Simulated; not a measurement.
# Lattice and modes of Si(1−x)Ge(x) (diamond type start), part 2 of 2

Aim: how do volume and zone-centre modes change with x in Si(1−x)Ge(x) (diamond type start)?

DFT LDA, scalar-relativistic, plane waves, PAW; PAW set soft_1.

So far, highest mode at the zone centre of this cell (no LO-TO term) (cm⁻¹): step 4 (modes of this member: x = 0) 513; step 7 (zone-centre modes of the member: x = 1) 294.

### 8. First relaxation: x = 0.5

The cell for x = 0.5 and its atoms are relaxed from a typed start.

System of this step: SiGe. It takes space group Pmma (No. 51, orthorhombic). Conventional cell: a = 3.921 Å, b = 3.921 Å, c = 5.545 Å, α = 90.00°, β = 90.00°, γ = 90.00°. Nearest to Si lie 2 Si at 2.40 Å and 2 Ge at 2.40 Å. Nearest to Ge lie 2 Ge at 2.40 Å and 2 Si at 2.40 Å. Farther neighbours are not listed.

input.yaml

```yaml
crystal:
  lattice:
    - [5.545, 0.0, 0.0]
    - [0.0, 5.545, 0.0]
    - [0.0, 0.0, 5.545]
  atoms:
    - { symbol: Si, position: [0.5, 0.0, 0.5] }
    - { symbol: Si, position: [0.0, 0.5, 0.5] }
    - { symbol: Si, position: [0.75, 0.25, 0.75] }
    - { symbol: Si, position: [0.25, 0.75, 0.75] }
    - { symbol: Ge, position: [0.0, 0.0, 0.0] }
    - { symbol: Ge, position: [0.5, 0.5, 0.0] }
    - { symbol: Ge, position: [0.25, 0.25, 0.25] }
    - { symbol: Ge, position: [0.75, 0.75, 0.25] }
kpoints:
  mp_grid: { grid: [6, 6, 6], shift: [0.5, 0.5, 0.5] }
hamiltonian:
  xc: lda
  pseudopotentials: { kind: paw, paw: { folder: soft_1 }, xc_functional: pbe }
scf:
  occupations: { method: gaussian, width: 0.02 }
output:
  forces: true
  stress: true
  eigenvalues: true
relax:
  adjacent_minimum: "off"
  f_tol: 0.004
  max_steps: 80
  cell: { stress_tol: 0.04 }
```

Command:

```bash
$ dft run input.yaml --threads 4 --pin off --max-ram 16384MiB --backend cpu --events-out ev --progress --plain --runs-dir out
```

Numbers of over 12 decimals in the logs are rounded to 6 here.

The log of the run:

```text
[...]
Crystal: 8 atoms, lattice volume = 170.492 Å³
Basis set: ecut = 420 eV, 3287 PW (Γ)
Bands: 44, of which v1, the nominal top of the filled ones, is band 36 counted from 1 (35 counted from 0)
Symmetry: 16 space group operations
[...]
k-points: 36 of 216
[...]
- [0.0, 0.0, 5.498177]
  atoms:
    - { symbol: Si, position: [0.5, 0, 0.504888] }
    - { symbol: Si, position: [0, 0.5, 0.504888] }
    - { symbol: Si, position: [0.750000, 0.25, 0.745112] }
    - { symbol: Si, position: [0.25, 0.750000, 0.745112] }
    - { symbol: Ge, position: [0, 0, -0.00550461] }
    - { symbol: Ge, position: [0.500000, 0.500000, -0.00550461] }
    - { symbol: Ge, position: [0.250000, 0.250000, 0.255505] }
    - { symbol: Ge, position: [0.750000, 0.750000, 0.255505] }
[key lines of the parts left out:]
SCF converged after 5 iterations
Free energy (F): -19297.439994 eV
Fermi energy:    7.620147 eV
P = ⅓ Tr σ = 0.0071 GPa (0.071 kbar)
```

Run time: 17 s. Hardware: 4 threads of Arm Neoverse V2, shared host; peak memory 0.6 GiB; 66 s of CPU time.

Step by step:

```csv
step,energy less that of the first step (eV),largest force component (eV/Å),pressure (GPa),volume (Å³)
1,0.0000,0.4723,-1.86,170.49
2,-0.0751,0.0354,-0.39,167.25
3,-0.0763,0.0181,-0.05,166.57
4,-0.0764,0.0011,0.01,166.46
5*,-0.0759,0.0012,0.01,166.46
```

Relaxation steps marked * repeat the geometry before them on a plane-wave basis chosen anew for their cell, so energy and pressure can jump there.

Forces are held to the 16 operations that the run works with; a distortion that breaks them can't arise in this run.

| cell as run | before | after | change |
| --- | --- | --- | --- |
| a (Å) | 5.545 | 5.502 | -0.8 % |
| b (Å) | 5.545 | 5.502 | -0.8 % |
| c (Å) | 5.545 | 5.498 | -0.8 % |
| γ (°) | 90.00 | 90.06 | +0.1 % |
| volume (Å³/atom) | 21.31 | 20.81 | -2.4 % |

The atoms that moved most (Å, as changes of fractional coordinates times the final cell):

| atom | dx | dy | dz | length |
| --- | --- | --- | --- | --- |
| Ge7 | 0.000 | 0.000 | 0.030 | 0.030 |
| Ge8 | 0.000 | 0.000 | 0.030 | 0.030 |
| Ge5 | 0.000 | 0.000 | -0.030 | 0.030 |
| Ge6 | 0.000 | 0.000 | -0.030 | 0.030 |
| Si3 | 0.000 | 0.000 | -0.027 | 0.027 |
| Si4 | 0.000 | 0.000 | -0.027 | 0.027 |
| Si1 | 0.000 | 0.000 | 0.027 | 0.027 |
| Si2 | 0.000 | 0.000 | 0.027 | 0.027 |

Final coordinates:

```cif
data_structure
_symmetry_space_group_name_H-M 'P 1'
_symmetry_Int_Tables_number 1
_cell_length_a 5.5022
_cell_length_b 5.5022
_cell_length_c 5.4982
_cell_angle_alpha 90.000
_cell_angle_beta 90.000
_cell_angle_gamma 90.064
_cell_volume 166.46
loop_
_atom_site_label
_atom_site_type_symbol
_atom_site_fract_x
_atom_site_fract_y
_atom_site_fract_z
_atom_site_occupancy
Si1 Si 0.50000 0.00000 0.50489 1
Si2 Si 0.00000 0.50000 0.50489 1
Si3 Si 0.75000 0.25000 0.74511 1
Si4 Si 0.25000 0.75000 0.74511 1
Ge5 Ge 0.00000 0.00000 0.99450 1
Ge6 Ge 0.50000 0.50000 0.99450 1
Ge7 Ge 0.25000 0.25000 0.25550 1
Ge8 Ge 0.75000 0.75000 0.25550 1
```

The relaxation ends at 20.81 Å³/atom.

### 9. A member of the series: x = 0.5

The relaxation for x = 0.5 is finished with tight tolerances.

input.yaml, the sections that differ from step 8:

```yaml
crystal:
  lattice:
    - [5.5022385257, -0.0030867893, 0.0]
    - [-0.0030867893, 5.5022385257, 0.0]
    - [0.0, 0.0, 5.4981772439]
  atoms:
    - { symbol: Si, position: [0.5, 0.0, 0.5048882111] }
    - { symbol: Si, position: [0.0, 0.5, 0.5048882111] }
    - { symbol: Si, position: [0.75, 0.25, 0.7451117889] }
    - { symbol: Si, position: [0.25, 0.75, 0.7451117889] }
    - { symbol: Ge, position: [0.0, 0.0, -0.0055046111] }
    - { symbol: Ge, position: [0.5, 0.5, -0.0055046111] }
    - { symbol: Ge, position: [0.25, 0.25, 0.2555046111] }
    - { symbol: Ge, position: [0.75, 0.75, 0.2555046111] }
scf:
  occupations: { method: fixed }
relax:
  adjacent_minimum: "off"
  f_tol: 0.001
  max_steps: 60
  cell: { stress_tol: 0.01 }
# kpoints, hamiltonian, output: as in step 8
```

The log of the run:

```text
[...]
Crystal: 8 atoms, lattice volume = 166.455 Å³
Basis set: ecut = 420 eV, 3239 PW (Γ)
Bands: 44, of which v1, the nominal top of the filled ones, is band 36 counted from 1 (35 counted from 0)
Symmetry: 16 space group operations
[...]
k-points: 36 of 216
[...]
- [-0.00386558, 5.502303, 0.0]
    - [0.0, 0.0, 5.498481]
  atoms:
    - { symbol: Si, position: [0.5, 0, 0.504876] }
    - { symbol: Si, position: [0, 0.5, 0.504876] }
    - { symbol: Si, position: [0.750000, 0.25, 0.745124] }
    - { symbol: Si, position: [0.25, 0.750000, 0.745124] }
    - { symbol: Ge, position: [0, 0, -0.0055267] }
    - { symbol: Ge, position: [0.5, 0.5, -0.0055267] }
    - { symbol: Ge, position: [0.25, 0.25, 0.255527] }
    - { symbol: Ge, position: [0.75, 0.75, 0.255527] }
[key lines of the parts left out:]
SCF converged after 5 iterations
Free energy (F): -19297.439999 eV
Fermi energy:    7.373973 eV
P = ⅓ Tr σ = 0.0004 GPa (0.004 kbar)
```

The job ended after 13 s (4 threads; peak memory 0.59 GiB).

Little changed from the start: no atom moved by 0.005 Å and no cell edge by 0.1 %.

The largest force component left is 0.52 meV/Å.

### 10. Zone-centre modes of the member: x = 0.5

The zone-centre modes follow for x = 0.5. This cell is a multiple of the primitive cell of the parent lattice, whose zone-edge modes fold onto its centre.

input.yaml, the sections that differ from step 9:

```yaml
crystal:
  lattice:
    - [5.5023030309, -0.0038655821, 0.0]
    - [-0.0038655821, 5.5023030309, 0.0]
    - [0.0, 0.0, 5.4984812507]
  atoms:
    - { symbol: Si, position: [0.5, 0.0, 0.5048761025] }
    - { symbol: Si, position: [0.0, 0.5, 0.5048761025] }
    - { symbol: Si, position: [0.75, 0.25, 0.7451238975] }
    - { symbol: Si, position: [0.25, 0.75, 0.7451238975] }
    - { symbol: Ge, position: [0.0, 0.0, -0.0055267044] }
    - { symbol: Ge, position: [0.5, 0.5, -0.0055267044] }
    - { symbol: Ge, position: [0.25, 0.25, 0.2555267044] }
    - { symbol: Ge, position: [0.75, 0.75, 0.2555267044] }
output:
  eigenvalues: true
phonons:
  method: dfpt
# kpoints, hamiltonian, scf: as in step 9
# relax: removed
```

The log of the run:

```text
[...]
Crystal: 8 atoms, lattice volume = 166.468 Å³
Basis set: ecut = 420 eV, 3239 PW (Γ), exchange–correlation on 80×80×80 points (8 copies of the dense FFT grid, shifted against one another)
Bands: 44, of which v1, the nominal top of the filled ones, is band 36 counted from 1 (35 counted from 0)
Symmetry: 16 space group operations
k-points: 54 of 216 (irreducible under 2 space group operations, time reversal used)
[...]
k-point 2: bands = [... 32 lower, 4.9561, 5.1915, 5.8398, 5.8450, 8.4535, 9.0992, 10.2297, 10.2801, ... 4 higher]
  k-point 53: bands = [... 32 lower, 5.5813, 5.7062, 5.7522, 6.4738, 9.2948, 9.6989, 10.2289, 10.3742, ... 4 higher]
--- Phonons (Γ-DFPT): 4 representative perturbations + reference, on 54 of 216 k-points (Σ response iterations 17) ---
[...]
ASR residual: 2.402e-5 → 0.000e0 eV/Å²; symmetrization residual: 2.625e-6 eV/Å²
[...]
[key lines of the parts left out:]
SCF converged after 9 iterations
Free energy (F): -19297.440001 eV
Fermi energy:    7.373972 eV
```

Elapsed: 47 s, on 4 threads; peak memory 1.5 GiB; 3 min of CPU time.

Without the LO-TO term. Patterns of degenerate modes are one choice out of their space. Modes at Γ, with each element's share of the kinetic energy:

```csv
mode,frequency (cm⁻¹),Si %,Ge %
1,0.0,28,72
2,0.0,28,72
3,0.0,28,72
4,82.5,9,91
5,82.5,9,91
6,97.1,24,76
7,106.6,72,28
8,114.2,45,55
9,114.2,45,55
10,261.6,2,98
11,261.6,2,98
12,265.5,4,96
13,282.5,1,99
14,304.5,56,44
15,304.5,56,44
16,325.9,72,28
17,372.4,72,28
18,387.4,88,12
19,387.4,88,12
20,417.4,76,24
21,435.2,99,1
22,435.2,99,1
23,455.8,96,4
24,485.4,99,1
```

With the three translations set apart, the lowest mode of the cell is real, 82.5 cm⁻¹, and the highest lies at 485.4 cm⁻¹.

Between step 4 and this run (SiGe and x 0.5) the value for the highest mode at the zone centre of this cell (no LO-TO term) moves from 513 cm⁻¹ to 485 cm⁻¹ (-5 %).

### 11. All members side by side

The members are set side by side, also those not shown above.

One ordering for each x; the mixing energy is counted from the straight line between the two end members. Cells along the composition range:

```
    x  space group  mixing energy (meV/atom)  volume (Å³/atom)  first cell vector (Å)  third cell vector (Å)
    0        Fd-3m                         0              19.7                  5.402                  5.402
0.125        P-43m                      3.45             19.95                  5.425                  5.425
 0.25         R-3m                      5.87             20.22                  5.449                  5.449
0.375         Cmm2                      7.92              20.5                  5.475                  5.473
  0.5         Pmma                       8.7             20.81                  5.502                  5.498
0.625         Cmm2                      8.74             21.12                  5.529                  5.527
 0.75         R-3m                      7.19             21.46                  5.558                  5.558
0.875        P-43m                       4.6             21.82                  5.589                  5.589
    1        Fd-3m                         0              22.2                  5.621                  5.621
```

Levels at the zone centre of the cell, translations apart; modes folded in from the zone edge are among them, so a column need not follow one mode. Zone-centre values along the composition range:

```
    x  lowest level (cm⁻¹)  highest level (cm⁻¹)
    0                136.3                 513.2
0.125                112.9                 502.4
 0.25                99.33                 498.8
0.375                87.07                 488.6
  0.5                82.48                 485.4
0.625                76.01                 463.4
 0.75                73.16                   451
0.875                73.49                 384.2
    1                73.53                 294.4
```

### 12. Outcome

* members: 9
* highest level, x = 0: 513.2 cm⁻¹
* highest level, x = 1: 294.4 cm⁻¹

In words: The volume departs from the straight line between the end members by at most -0.67 %, at x = 0.5. The mixing energy is largest in size at x = 0.625, +8.7 meV/atom, so these ordered cells lie above the separated end members at zero temperature. A cell of 8 atoms repeats one ordering, while a real alloy is disordered, so its lines broaden and gaps and mixing energies differ. These are harmonic frequencies at zero temperature: anharmonic shifts, linewidths and thermal expansion are left out. The PAW files were made for PBE; the program adapts parts of them to the functional of the run, but their partial waves stay those of PBE, an approximation that was not tested in this session. The k mesh is shifted off Γ, so the gap on the mesh misses a band edge that lies there.

[Logs are printed without paths, hosts, clocks, repeated set-up lines and the standing remarks that a program may print on its own settings, such as how far it seeks lower states.]

[Hosts, paths, dates, database ids (printed as entryN), source tags and the programs' standing remarks are cut or masked in the printed files.]
